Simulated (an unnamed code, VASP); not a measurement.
# AlSe (Al2Se2 monolayer) in two plane-wave programs

Aim: how closely do two programs agree when they are given the same cell, functional and k mesh? Of the first pair: The structure shown is the start of the unnamed-code relaxation below; VASP solves that cell, so the two are compared at the walk's first step.

Calculated with the unnamed code; plane waves, with VASP 6.6.1 beside it; PBE with D3(BJ).

## Step 1: Set-up

The cell holds 4 atoms: 2 Se and 2 Al. Cell: a = 3.806 Å, b = 3.806 Å, c = 40.040 Å, α = 90.0°, β = 90.0°, γ = 120.0°. Vacuum lies along c.

## Step 2: unnamed code: relaxation, PBE with D3(BJ)

The unnamed code runs on its default PAW (the set named soft_2) files.

The two programs are compared at the cell with which this relaxation starts, whose forces are those of its first step.

input.yaml

```yaml
crystal:
  lattice:
    - [3.8064, 0.0, 0.0]
    - [-1.9032, 3.296439097, 0.0]
    - [0.0, 0.0, 40.04041475]
  atoms:
    - { symbol: Se, position: [0.3333333333, 0.6666666667, 0.4433021014] }
    - { symbol: Al, position: [0.0, 0.0, 0.4697805328] }
    - { symbol: Al, position: [0.0, 0.0, 0.5302194672] }
    - { symbol: Se, position: [0.3333333333, 0.6666666667, 0.5566978986] }
  periodic: [true, true, false]
kpoints:
  mp_grid: { grid: [12, 12, 1] }
hamiltonian:
  xc: pbe
  dispersion: d3bj
scf:
  occupations: { method: fermi_dirac, width: 0.05 }
  convergence: { dr2_threshold: 1.0e-09 }
relax:
  f_tol: 0.004
  max_steps: 90
  cell: {}
output:
  write_potential: true
  write_density: true
  volumetric_format: npy
```

Started as:

```sh
> dft run input.yaml --threads 2 --pin off --max-ram 3072MiB --backend cpu --events-out ev --progress --plain --runs-dir out
```

Numbers of over 12 decimals in the logs are rounded to 6 here.

The log of the run:

```text
Warning: relax.cell: scf.convergence.dr2_threshold = 1e-9 eV is looser than the 1.89193583098e-10 eV advised for a relaxation that steers and ends on the stress (1e-10 eV for each atom of the cell: 4, times the square of relax.cell.stress_2d_tol = 0.05 N/m over 14.5 Å (the atoms' height at the walk's start and 5 Å past either face), 3.439e-2 GPa, over a crystal's default 0.05). What an SCF threshold leaves in a stress goes as its square root, and in the free energy as the threshold itself, and one threshold admits the most on a small cell: [figures from the program's tests cut] Set scf.convergence.dr2_threshold to 1.89193583098e-10 eV or tighter. [rest of the remark cut]
Engine: dft, x86_64-unknown-linux-gnu
Pseudopotentials: kind: paw
Pseudopotential: Se, paw, valence charge 16, recommended cutoff 420 eV (normal), Se.paw
Pseudopotential: Al, paw, valence charge 3, recommended cutoff 420 eV (normal), Al.paw
Functional definition: PBE
  parameter kappa = 0.804
  parameter beta = 0.066725
  exchange = pbe_x(kappa = kappa, mu = beta*pi^2/3)
  correlation = pbe_c(beta = beta)
Crystal: 4 atoms, lattice volume = 502.410 Å³
Basis set: ecut = 420 eV, 9841 PW (Γ), exchange–correlation on 54×54×540 points (8 copies of the dense FFT grid, shifted against one another)
Bands: 23, of which v1, the nominal top of the filled ones, is band 19 counted from 1 (18 counted from 0)
Symmetry: 12 space group operations
Space group: P-6m2 (ITA 187), of the structure as read, at distance tolerance 7.9e-5 Å
k-points: 19 of 144 (time reversal used)
Non-local potential: Se, projectors of the file, l = 0: 2, l = 1: 2, l = 2: 3, l = 3: 1
Non-local potential: Al, projectors of the file, l = 0: 2, l = 1: 2, l = 2: 1
PAW form: soft (Blöchl's): semilocal exchange-correlation on the pseudo side does not see the compensation charge
PAW one-centre angular grid: Se, 590 points (default); XC on 64 Gauss nodes
PAW one-centre angular grid: Al, 110 points (default); XC on 64 Gauss nodes
Initial density: superposition of atomic densities (neutral atoms: chi_scale 0, normalization atom), corrected by the library's trained network
Initial wavefunctions: pseudopotential atomic-orbital guess
Functional: x = pbe(κ = 0.804, μ = 0.219515), c = pbe(β = 0.066725)
SCF iter   1: F=—  HF=-12016.751390 eV  |F-HF|=—  |Δ(HF+E_count)|=         —  Δρ=9.35e-4  dr2=9.81e-3  ethr=1.77e-3  ⟨swp⟩=12.8  Hψ=3094  notcnv=0
preconditioner: auto → Resta (q_TF=auto, 1.774 Å⁻¹)  ε∞=1.6  [insulator: Δε(μ)=1.673 eV  Ē_g=9.022 eV  σ=0.050 eV  W_gap=1.00  n_scr=22 (ndim 8)  ℏωp=7.0 eV  f_vac=0.785  D(μ)=0.00/eV (n_scr^D=0)  ε∞_Penn≈1.6  vacuum switching on, ρ_ref=5.9e-3 e/Å³]
SCF iter   2: F=—  HF=-12016.749816 eV  |F-HF|=—  |Δ(HF+E_count)|=   1.57e-3  Δρ=3.97e-4  dr2=2.21e-3  ethr=2.58e-5  ⟨swp⟩=3.2  Hψ=996  notcnv=0
SCF iter   3: F=—  HF=-12016.749706 eV  |F-HF|=—  |Δ(HF+E_count)|=   1.10e-4  Δρ=2.20e-4  dr2=2.69e-4  ethr=5.82e-6  ⟨swp⟩=3.1  Hψ=659  notcnv=0
SCF iter   4: F=—  HF=-12016.749920 eV  |F-HF|=—  |Δ(HF+E_count)|=   2.13e-4  Δρ=8.14e-5  dr2=3.36e-5  ethr=7.08e-7  ⟨swp⟩=2.6  Hψ=659  notcnv=0
SCF iter   5: F=—  HF=-12016.750036 eV  |F-HF|=—  |Δ(HF+E_count)|=   1.17e-4  Δρ=1.41e-5  dr2=1.10e-6  ethr=8.83e-8  ⟨swp⟩=2.8  Hψ=698  notcnv=0
SCF iter   6: F=—  HF=-12016.750047 eV  |F-HF|=—  |Δ(HF+E_count)|=   1.07e-5  Δρ=2.44e-6  dr2=4.88e-8  ethr=2.90e-9  ⟨swp⟩=3.2  Hψ=934  notcnv=0
SCF iter   7: F=—  HF=-12016.750047 eV  |F-HF|=—  |Δ(HF+E_count)|=   2.82e-8  Δρ=8.01e-7  dr2=5.18e-9  ethr=1.28e-10  ⟨swp⟩=2.9  Hψ=972  notcnv=0
SCF iter   8: F=-12016.750047 eV  HF=-12016.750047 eV  |F-HF|=1.71e-9  |Δ(HF+E_count)|=   3.10e-8  Δρ=2.04e-7  dr2=2.88e-10  ethr=2.63e-12  ⟨swp⟩=11.4  Hψ=2961  notcnv=0
SCF 1 converged in 8 iterations: F = -12016.750047 eV  dr2 = 2.88e-10
  greatest PAW one-centre occupation: 1.000 electrons in one spin orbital (limit 2), on the Se atom at site 3 (counted from 0), in its partial waves of l = 2
relax step   1: F+E_penalty+E_count = -12016.75004729 eV  Δ(F+E_penalty+E_count) = +0.000e0 eV  max|allowed force component| = 6.148e-1 eV/Å  Δτ_max = 0.0000 Å  P = -0.045 N/m  Ω = 502.410 Å³  fix = [c, alpha, beta]  reactions: c -0.000 N/m  (8 SCF iters, accepted)
[...]
relax step   5: F+E_penalty+E_count = -12016.90081678 eV  Δ(F+E_penalty+E_count) = -6.304e-5 eV  max|allowed force component| = 3.070e-3 eV/Å  Δτ_max = 0.0013 Å  P = -0.003 N/m  Ω = 483.418 Å³  energy of the carried Pulay correction = +5.354e-4 eV  fix = [c, alpha, beta]  reactions: c -0.000 N/m  (6 SCF iters, accepted)
[...]
relax step   6: F+E_penalty+E_count = -12016.90038133 eV  Δ(F+E_penalty+E_count) = +4.355e-4 eV  max|allowed force component| = 3.097e-3 eV/Å  Δτ_max = 0.0000 Å  P = -0.009 N/m  Ω = 483.418 Å³  fix = [c, alpha, beta]  reactions: c -0.000 N/m  stress off target by 9.08e-3 N/m on what of the cell is left free  SCF on the basis re-selected at this cell (its energy is not comparable with the rows above)  (5 SCF iters)
basis re-selected at this cell: Δ(F+E_penalty+E_count) = +4.355e-4 eV, ΔP = -0.006 N/m vs the last step (what re-selecting the basis moved, of the pressure what is left beyond the Pulay correction that the steps carried, after the strain that the cell walked since its last selection, with what the two solves' SCF thresholds leave and, on support functions, any second-order correction that the steps lacked; it is no measure of the basis error at this ecutwfc). The dense FFT grid was sized anew with the basis: this SCF ran on 25×25×270 points, the steps before it on 27×27×270, so part of this shift can come from that change (see relax.cell in the input reference). [rest of the remark cut]
WARN: The output density's exchange-correlation potential varies sharply where the density is thin. Do not read a vacuum level from v_tot or v_xc, or from such a field of the output density. On a cell that repeats whose density bears no net charge and no dipole along the vacuum's axis use v_es (v_loc + v_h of the components); under efield.dipole_correction with no amplitude use v_es + v_field, which holds any externa [...]
SCF converged after 5 iterations
Free energy (F): -12016.900381 eV
Harris-Foulkes:  -12016.900381 eV  (|F-HF|=3.29e-10)
Internal energy: -12016.900381 eV  (E = F + TS)
E sigma→0 (E₀):  -12016.900381 eV
Fermi energy:    -4.804458 eV
--- Per-component energies (eV) ---
  E_band       = -1242.877260
  E_kinetic    = 282.433424
  E_local      = -84883.749575  (includes V_loc(G=0)·N_el)
  E_nonlocal   = -1171.231030
  E_hartree    = 42175.818521
  E_xc         = -287.527715
  E_vxc        = -253.687925  (∫ρ·V_xc dr)
  E_paw        = -4756.734158  (= ΣΔE_a)
  E_vpaw       = 431.722101  (= ΣTr[D̂ρ^β])
  E_aug_tail   = -0.001184  (compensation charges beyond the density's cutoff)
  E_ewald      = 36624.965013
  E_disp       = -0.873677  (pairwise vdW)
  E_smearing   = -0.000000  (= −TS)
  E_closure    = -0.000000  (closes the sum)
  Σ components = -12016.900381   (vs F -12016.900381, Δ=0.00e0)
--- Forces (eV/Å), atoms counted from 1 ---
  atom   1  Se     0.00000000     0.00000000    -0.00030821
  atom   2  Al     0.00000000    -0.00000000     0.00309742
  atom   3  Al     0.00000000    -0.00000000    -0.00309742
  atom   4  Se     0.00000000     0.00000000     0.00030821
  max |Σ_I F_I| component: 1.20e-16 eV/Å
--- 2D stress c σ (N/m, compression-positive) ---
       -0.009082       0.000000       0.000000
        0.000000      -0.009082       0.000000
        0.000000       0.000000       0.000000
  P = ½ c Tr σ = -0.0091 N/m
--- Band table (eV; the first three rows and the last of 19) ---
  k-point 0: bands = [... 15 lower, -6.5573, -6.4894, -6.4894, -6.0367, -2.8685, -2.1862, -0.7065, -0.7065]
  k-point 1: bands = [... 15 lower, -6.9800, -6.6611, -6.5864, -5.9477, -2.4342, -1.7888 (-1.7888°), -1.0574, -0.5771]
  k-point 2: bands = [... 15 lower, -7.8550, -6.9182, -6.8287, -5.8791, -2.1268, -1.8660, -0.6577, -0.4757]
  k-point 18: bands = [... 15 lower, -9.4929, -7.9620, -7.3142, -6.8164, -3.7928, -1.6098, -1.5558, -0.5511]
  ° read free of the cell's end (the report's vacuum.weakly_bound_levels)
--- Relaxed structure (5 steps of the walk, 5 accepted, 1 SCFs on fresh bases) ---
  F+E_penalty+E_count = -12016.90038133 eV   max|allowed force component| = 3.097e-3 eV/Å   (the final SCF, on the basis selected at the relaxed cell)
  cell:  # Å, volume = 483.4180 Å³
    - [3.733763, 0, 0.0]
    - [-1.866882, 3.233534, 0.0]
    - [0.0, 0.0, 40.04041475]
  atoms:
    - { symbol: Se, position: [0.333333, 0.666667, 0.438639] }
    - { symbol: Al, position: [0.0, -2.7755575615628914e-17, 0.467969] }
    - { symbol: Al, position: [0.0, -2.7755575615628914e-17, 0.532031] }
    - { symbol: Se, position: [0.333333, 0.666667, 0.561361] }
```

It took 35 s on 2 threads of Intel Xeon Platinum 8559C (Emerald Rapids), shared host; peak memory 0.75 GiB.

## Step 3: VASP: single point, PBE with D3(BJ), start cell, pair 1

The same cell, functional, mesh and smearing now go to VASP, with its own data sets.

Lines of VASP's logs that name or quote its potential files are left out.

INCAR

```
SYSTEM = AlSe
PREC = Accurate
ENCUT = 400
EDIFF = 1E-06
NELM = 120
ISMEAR = -1
SIGMA = 0.05
LREAL = .FALSE.
ALGO = Normal
GGA = PE
IVDW = 12
NBANDS = 15
LORBIT = 11
LWAVE = .FALSE.
LCHARG = .FALSE.
ISIF = 2
LDIPOL = .TRUE.
IDIPOL = 3
DIPOL = 0.5 0.5 0.5
LVHAR = .TRUE.
LASPH = .TRUE.
GGA_COMPAT = .FALSE.
EFERMI = MIDGAP
NELMDL = -8
```

POSCAR

```
AlSe
1.0
    3.8064000000      0.0000000000      0.0000000000
   -1.9032000000      3.2964390000      0.0000000000
    0.0000000000      0.0000000000     40.0404150000
Se Al
2 2
Direct
    0.3333333333      0.6666666667      0.4433020986
    0.3333333333      0.6666666667      0.5566979014
    0.0000000000      0.0000000000      0.4697805205
    0.0000000000      0.0000000000      0.5302194545
```

KPOINTS

```
Automatic mesh
0
Gamma
12 12 1
0 0 0
```

Potentials, in the order of the species: Se and Al (PBE family, release 64).

Started as:

```sh
> mpirun -np 1 vasp_std
```

The log of the run:

```text
[banner, memory and clock lines left out]
running    1 mpi-ranks, on    1 nodes
 distrk:  each k-point on    1 cores,    1 groups
 distr:  one band on    1 cores,    1 groups

 POSCAR found type information on POSCAR SeAl
 POSCAR found :  2 types and       4 ions
 LDA part: xc-table for (Slater+PW92), standard interpolation
 POSCAR, INCAR and KPOINTS ok, starting setup
 FFT: planning ... GRIDC
 FFT: planning ... GRID_SOFT
 FFT: planning ... GRID
 WAVECAR not read
 entering main loop
       N       E                     dE             d eps       ncg     rms          rms(c)
DAV:   1     0.120650695822E+03    0.12065E+03   -0.43721E+03   570   0.634E+02
DAV:   2    -0.424196103048E+00   -0.12107E+03   -0.11223E+03   969   0.126E+02
DAV:   3    -0.170031799935E+02   -0.16579E+02   -0.16420E+02   752   0.593E+01
DAV:   4    -0.175529920411E+02   -0.54981E+00   -0.54870E+00   773   0.134E+01
DAV:   5    -0.175659036691E+02   -0.12912E-01   -0.12908E-01   809   0.200E+00
DAV:   6    -0.175664339719E+02   -0.53030E-03   -0.53029E-03   844   0.429E-01
DAV:   7    -0.175664525184E+02   -0.18546E-04   -0.18546E-04   873   0.670E-02
DAV:   8    -0.175664528114E+02   -0.29306E-06   -0.29312E-06   756   0.841E-03    0.552E+00
DAV:   9    -0.172916440774E+02    0.27481E+00   -0.31890E-01   745   0.255E+00    0.338E+00
DAV:  10    -0.172062699963E+02    0.85374E-01   -0.37432E-01   773   0.289E+00    0.556E-01
DAV:  11    -0.172053916917E+02    0.87830E-03   -0.22132E-02   752   0.828E-01    0.177E-01
DAV:  12    -0.172052586275E+02    0.13306E-03   -0.12537E-03   822   0.216E-01    0.801E-02
DAV:  13    -0.172051746463E+02    0.83981E-04   -0.36532E-04   773   0.940E-02    0.447E-02
DAV:  14    -0.172051132766E+02    0.61370E-04   -0.24825E-04   794   0.777E-02    0.229E-02
[...]
DAV:  18    -0.172054687839E+02   -0.46083E-04   -0.35168E-06   738   0.649E-03    0.114E-03
DAV:  19    -0.172054990914E+02   -0.30308E-04   -0.60629E-07   607   0.263E-03    0.833E-04
DAV:  20    -0.172055194975E+02   -0.20406E-04   -0.63383E-07   572   0.231E-03    0.782E-04
DAV:  21    -0.172055247167E+02   -0.52192E-05   -0.59671E-08   628   0.889E-04    0.242E-04
DAV:  22    -0.172055296131E+02   -0.48964E-05   -0.12548E-07   558   0.899E-04    0.144E-04
DAV:  23    -0.172055322397E+02   -0.26265E-05   -0.55463E-08   558   0.639E-04    0.910E-05
DAV:  24    -0.172055332503E+02   -0.10107E-05   -0.14748E-08   558   0.293E-04    0.540E-05
DAV:  25    -0.172055336872E+02   -0.43689E-06   -0.57772E-09   530   0.211E-04
   1 F= -.18084124E+02 E0= -.18084124E+02  d E =-.122631E-07
```

(Part 1 of 2 ends here.)

[Lines on the potential files, build, host, timing and source positions are cut from VASP's logs without a mark.]

[Logs are printed without paths, hosts, clocks, repeated set-up lines and the standing remarks that a program may print on its own settings, such as how far it seeks lower states.]

[Hosts, paths, dates, database ids (printed as entryN), source tags and the programs' standing remarks are cut or masked in the printed files.]

[VASP runs that did not converge can be left out without a line of their own.]
